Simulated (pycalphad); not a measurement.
An equivalent pycalphad script:

```python
from pycalphad import Database, equilibrium, calculate, variables as v
import numpy as np
db = Database('COST507.tdb')
comps = ['MG', 'CU', 'FE', 'AL', 'VA']
phases = ['AL13FE4', 'AL2FE', 'AL5FE2', 'AL5FE4', 'ALCU_DELTA', 'ALCU_EPSILON', 'ALCU_ETA', 'ALCU_PRIME', 'ALCU_THETA', 'ALCU_ZETA', 'ALMG_BETA', 'ALMG_EPS', 'ALMG_GAMMA', 'BCC_B2', 'CUMG2', 'FCC_A1', 'GAMMA_D83', 'GAMMA_H', 'HCP_A3', 'LAVES_C15', 'LAVES_C36', 'LIQUID', 'QPHASE', 'SPHASE', 'TAU', 'VPHASE']
eq = equilibrium(db, comps, phases, {v.X('CU'): 0.01, v.X('FE'): 0.0023, v.X('AL'): 0.0059, v.T: np.arange(1650, 349, -40), v.P: 101325, v.N: 1}, output=['HM', 'SM'])
```

Source of the numbers: pycalphad with the COST 507 light-alloy database (1999); pressure 1 atm. No gas phase is included, though pure Mg would boil below 1650 K. The database dates from 1999; later assessments differ in places, in temperatures and in the compounds included. Not assessed as a whole: an extrapolation from subsystems, which can miss ternary compounds. Amounts are mole fractions of atoms. Kinetics are ignored, which matters at the lower temperatures.

Results at three of the temperatures:

```
T = 1090.00 K, P = 101325 Pa, N = 1 mol of atoms
G = -55098 J/mol, H = 31563 J/mol, S = 79.51 J/(mol K)  (SER reference)
chemical potentials (J/mol): Mg -54221, Cu -115116, Fe -59716, Al -97526
phase             fraction      x(Mg)      x(Cu)      x(Fe)      x(Al)
LIQUID              0.9968     0.9849     0.0100   0.000125     0.0049
BCC_B2              0.0032   0.000534   3.89e-05     0.6807     0.3188
```

```
T = 730.00 K, P = 101325 Pa, N = 1 mol of atoms
G = -30198 J/mol, H = 11343 J/mol, S = 56.91 J/(mol K)  (SER reference)
chemical potentials (J/mol): Mg -29692, Cu -57108, Fe -45913, Al -62777
phase             fraction      x(Mg)      x(Cu)      x(Fe)      x(Al)
HCP_A3              0.9740     0.9990    0.00035   5.98e-09   0.000651
LAVES_C15           0.0175     0.3363     0.4700       none     0.1936
CUMG2               0.0043     0.6667     0.3333       none       none
BCC_B2              0.0042   1.85e-05   0.000105     0.5512     0.4487
```

```
T = 370.00 K, P = 101325 Pa, N = 1 mol of atoms
G = -12793 J/mol, H = 1320 J/mol, S = 38.14 J/(mol K)  (SER reference)
chemical potentials (J/mol): Mg -12291, Cu -40394, Fe -39224, Al -39221
phase             fraction      x(Mg)      x(Cu)      x(Fe)      x(Al)
HCP_A3              0.9711     1.0000   8.76e-08      1e-14   5.31e-06
LAVES_C15           0.0165     0.3333     0.4484       none     0.2182
CUMG2               0.0078     0.6667     0.3333       none       none
BCC_B2              0.0046   1.26e-10   2.42e-09     0.5008     0.4992
```

Changes of the phase set, refined by bisection:

| T (K) | phases above | phases below |
|---|---|---|
| 1459.9 | liquid | bcc + liquid |
| 1146.3 | bcc + liquid | ordered bcc (B2) + liquid |
| 912.1 | ordered bcc (B2) + liquid | ordered bcc (B2) + hcp + liquid |
| 780.3 | ordered bcc (B2) + hcp + liquid | ordered bcc (B2) + hcp + LAVES_C15 + liquid |
| 754.3 | ordered bcc (B2) + hcp + LAVES_C15 + liquid | ordered bcc (B2) + CUMG2 + hcp + LAVES_C15 |

Database names, with the compositions (at.%) that they take in these runs: LAVES_C15: Cu 45-47 Mg 33 Al 19-22; CUMG2: Mg 67 Cu 33. BCC_B2 is ordered bcc (B2); HCP_A3 is hcp. An entry "none" or "no" means that the model of the phase leaves that element out.
